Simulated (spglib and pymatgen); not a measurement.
Space group Fm-3m (No. 225); a = b = c = 11.2563 Å, α = β = γ = 90.00°

```csv
atom,site,symmetry,x,y,z
Cs,8c,-43m,0.2500,0.2500,0.2500
Tl,4b,m-3m,0.5000,0.5000,0.5000
In,4a,m-3m,0.0000,0.0000,0.0000
Cl,24e,4m.m,0.0000,0.0000,0.2270
```

Q: Decompose the zone-centre vibrations into irreducible representations and say which are IR or Raman active.

A: Point group m-3m, 10 atoms in the primitive cell, 30 modes. Γ = A1g + Eg + T1g + 2T2g + 5T1u + T2u. Acoustic: T1u. IR active: 4T1u. Raman active: A1g + Eg + 2T2g. Silent: T1g + T2u. (Labels as in phonopy's character tables, standard setting.)

The structure is the DFT-relaxed one (GGA, GGA+U or r2SCAN) of Materials Project entry mp-1112490. Worked out with spglib and pymatgen to 0.01 Å.
